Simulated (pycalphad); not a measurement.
Source of the numbers: pycalphad with the COST 507 light-alloy database (1999); pressure 1 atm. No gas phase is included, though pure Zn would boil below 1177 °C. These are 1990s assessments: newer ones move some temperatures and phases. Kinetics are ignored, which matters at the lower temperatures.

Q: How does the equilibrium phase assembly of Cu-41.7Zn (at.%) change on cooling from 1177 °C to 77 °C?

A: 
```json
[
 {"T (°C)": "890.3", "phases above": "liquid", "phases below": "bcc + liquid"},
 {"T (°C)": "883.7", "phases above": "bcc + liquid", "phases below": "bcc"},
 {"T (°C)": "654.2", "phases above": "bcc", "phases below": "bcc + fcc"},
 {"T (°C)": "438 ± 2", "phases above": "bcc + fcc", "phases below": "ordered bcc (B2) + fcc"}
]
```
Changes were sought between steps of 50 K, so a narrower field can be missed.
